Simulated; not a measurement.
Mean-square displacements in composition Li15Si4, cell Li60Si16, first heated far above this temperature, then brought to it, at a temperature that wasn't checked against the liquidus, so perhaps supercooled [in the run: mean temperature 1009 K (target 1030 K); density 0.98 g/cm³; one k-point, which a denser mesh shifts by 0.0 GPa in pressure and 0.03 eV/Å in forces], at 1009 K. All values below come from r2SCAN (plane waves, PAW).

```tsv
t (ps)	MSD Li (Å²)	MSD Si (Å²)
0.022	0.162	0.042
0.032	0.287	0.077
0.046	0.500	0.148
0.065	0.705	0.238
0.091	0.926	0.358
0.129	1.22	0.487
0.183	1.61	0.617
0.258	2.18	0.774
0.364	2.93	0.993
0.514	3.90	1.31
0.725	5.30	1.64
1.023	7.26	2.11
```

Which species diffuse, and with what coefficients (D = slope/6 at long times)?

All species diffuse (liquid). D(Li) is roughly 11 × 10⁻⁵ cm²/s (± 6 % between four groups of atoms; the run of 2.0 ps is short for it).  No coefficient can be fitted for Si. (1 Å²/ps = 10⁻⁴ cm²/s; fit over 20 to 60 % of the run; no finite-size correction, which would raise a liquid's D by some tens of per cent).
